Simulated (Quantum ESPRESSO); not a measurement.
Field gradients of Rb2NaYBr6 from PBE PAW (JTH datasets; density from pw.x of a modified build of Quantum ESPRESSO, gradients reconstructed from it by a script), 30 Ha, k-mesh 4×4×4 through Γ:

```xyz
10
Lattice="0.0000 5.7087 5.7087 5.7087 0.0000 5.7087 5.7087 5.7087 0.0000" Properties=species:S:1:pos:R:3 pbc="T T T"
Rb     8.5631     8.5631     8.5631
Rb     2.8544     2.8544     2.8544
Na     5.7087     5.7087     5.7087
Y      0.0000     0.0000     0.0000
Br     2.7932     5.7087     5.7087
Br     8.6243     5.7087     5.7087
Br     5.7087     2.7932     5.7087
Br     5.7087     8.6243     5.7087
Br     5.7087     5.7087     2.7932
Br     5.7087     5.7087     8.6243
```
Geometry: a computed entry of the Materials Project; it was not checked against measured cells. It is Rb2NaYBr6 in Fm-3m; whether this form has been observed was not checked. Stability against distortions was not tested. The run has no spin polarisation.

Vzz is the sum of three terms, each taken along its main axis: the smooth valence density, the ions (nucleus and frozen core) with the augmentation charges of all other spheres, and the all-electron minus smooth density in the atom's own sphere. The split hangs on the datasets.  Cores are frozen. Against all-electron runs on small test molecules, this scheme's |Vzz| missed by −5 % on Br.

```
site                          smooth valence density  ions and other spheres  own sphere  Vzz (a.u.)
----------------------------  ----------------------  ----------------------  ----------  ----------
Br (atoms 5, 6, 7, 8, 9, 10)                  -0.164                   0.187  (withheld)  (withheld)
```

Q: Fill in the missing entries.

A: 
- Br (atoms 5, 6, 7, 8, 9, 10), own sphere: 0.932
- Br (atoms 5, 6, 7, 8, 9, 10), Vzz (a.u.): 0.956
